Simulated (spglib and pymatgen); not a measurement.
Space group R-3, hexagonal axes (No. 148); a = 5.7266 Å, b = 5.7266 Å, c = 16.8479 Å, α = 90.00°, β = 90.00°, γ = 120.00°

```tsv
atom	site	symmetry	x	y	z
Li	6c	3.	0.0000	0.0000	0.3713
Li	18f	1	0.3751	0.0291	0.1243
Pr	3a	-3.	0.0000	0.0000	0.0000
O	18f	1	0.0004	0.3574	0.2436
```

Problem. Can this crystal be polar, piezoelectric or chiral, and how many independent tensor components has it?

Solution. 
- Point group: -3
- Centre of inversion: yes
- Chiral (Sohncke) group: no
- Spontaneous polarisation: forbidden
- Dielectric tensor: 2 independent; non-zero ε11, ε22, ε33
- Piezoelectric tensor: all zero
- Elastic tensor: 7 independent; non-zero C11, C12, C13, C14, C15, C22, C23, C24, C25, C33, C44, C46, C55, C56, C66

(Cartesian frame: a along x, b in the xy plane; Voigt indices.)

Structure: Materials Project mp-8424, relaxed with DFT. Analysis: spglib and pymatgen, 0.01 Å.
